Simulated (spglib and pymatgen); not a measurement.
```cif
data_As3Ca6I3
_chemical_formula_sum 'Ca6 As3 I3'
_space_group_name_H-M_alt 'R-3m :H'
_space_group_IT_number 166
_space_group_name_Hall '-R 3 2"'
_cell_length_a 4.39650
_cell_length_b 4.39650
_cell_length_c 22.35254
_cell_angle_alpha 90.000
_cell_angle_beta 90.000
_cell_angle_gamma 120.000
loop_
_atom_site_label
_atom_site_type_symbol
_atom_site_symmetry_multiplicity
_atom_site_Wyckoff_symbol
_atom_site_fract_x
_atom_site_fract_y
_atom_site_fract_z
_atom_site_occupancy
Ca1 Ca 6 c 0.00000 0.00000 0.23128 1
As1 As 3 b 0.00000 0.00000 0.50000 1
I1 I 3 a 0.00000 0.00000 0.00000 1
```

Problem. Which lines does a powder of this crystal give with Fe Kα radiation (λ = 1.93735 Å)?

Solution. Simulated powder pattern, Fe Kα, λ = 1.93735 Å (kinematic, ideal powder, no thermal factors, no anomalous dispersion; the 30 strongest lines at most, above 1 %, up to 2θ = 90°):

| 2θ (°) | I/Imax (%) | hkl |
|---|---|---|
| 29.91 | 6.9 | (1 0 -1 1) |
| 30.14 | 13 | (0006) |
| 31.18 | 26 | (0 1 -1 2) |
| 35.86 | 100 | (1 0 -1 4) |
| 39.05 | 9.2 | (0 1 -1 5) |
| 45.91 | 3.2 | (0009) |
| 50.94 | 31 | (0 1 -1 8) |
| 52.29 | 37 | (1 1 -2 0) |
| 60.33 | 8.7 | (1 0 -1 10) |
| 61.55 | 11 | (1 1 -2 6) |
| 62.15 | 4.1 | (2 0 -2 2) |
| 62.67 | 4.1 | (0 0 0 12) |
| 65.03 | 18 | (0 2 -2 4) |
| 67.15 | 1.9 | (2 0 -2 5) |
| 72.10 | 4.9 | (1 1 -2 9) |
| 76.01 | 9.7 | (2 0 -2 8) |
| 76.36 | 2.5 | (1 0 -1 13) |
| 82.28 | 5.6 | (0 1 -1 14) |
| 83.88 | 3.7 | (0 2 -2 10) |
| 85.48 | 3.9 | (1 2 -3 2) |
| 85.94 | 11 | (1 1 -2 12) |
| 88.07 | 17 | (2 1 -3 4) |

The structure is the DFT-relaxed one (GGA, GGA+U or r2SCAN) of Materials Project entry mp-28554. By spglib and pymatgen, symprec 0.01 Å.
